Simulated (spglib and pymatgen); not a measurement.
# TiSiRu: one structure

Input:

```cif
data_Ru4Si4Ti4
_chemical_formula_sum 'Ti4 Si4 Ru4'
_space_group_name_H-M_alt 'P 1'
_space_group_IT_number 1
_cell_length_a 6.09911
_cell_length_b 3.95415
_cell_length_c 7.26836
_cell_angle_alpha 90.000
_cell_angle_beta 90.000
_cell_angle_gamma 90.000
loop_
_space_group_symop_operation_xyz
  'x, y, z'
loop_
_atom_site_label
_atom_site_type_symbol
_atom_site_fract_x
_atom_site_fract_y
_atom_site_fract_z
_atom_site_occupancy
Ti1 Ti 0.98027 0.75000 0.81371 1
Ti2 Ti 0.01973 0.25000 0.18629 1
Ti3 Ti 0.51973 0.25000 0.31371 1
Ti4 Ti 0.48027 0.75000 0.68629 1
Si1 Si 0.22414 0.75000 0.37584 1
Si2 Si 0.77586 0.25000 0.62416 1
Si3 Si 0.27586 0.25000 0.87584 1
Si4 Si 0.72414 0.75000 0.12416 1
Ru1 Ru 0.83487 0.75000 0.44409 1
Ru2 Ru 0.16513 0.25000 0.55591 1
Ru3 Ru 0.66513 0.25000 0.94409 1
Ru4 Ru 0.33487 0.75000 0.05591 1
```

Q: Find the space group, the conventional cell and the occupied Wyckoff positions.

A: Orthorhombic, point group mmm, Pearson symbol oP12; the primitive cell holds 12 atoms. Sites, in one of the equivalent choices of origin:

Space group Pnma (No. 62); a = 6.0991 Å, b = 3.9541 Å, c = 7.2684 Å, α = 90.00°, β = 90.00°, γ = 90.00°

```tsv
atom	site	symmetry	x	y	z
Ti	4c	.m.	0.0197	0.2500	0.1863
Si	4c	.m.	0.2241	0.7500	0.3758
Ru	4c	.m.	0.1651	0.2500	0.5559
```

Structure: Materials Project mp-505822, relaxed with DFT. By spglib and pymatgen, symprec 0.01 Å.
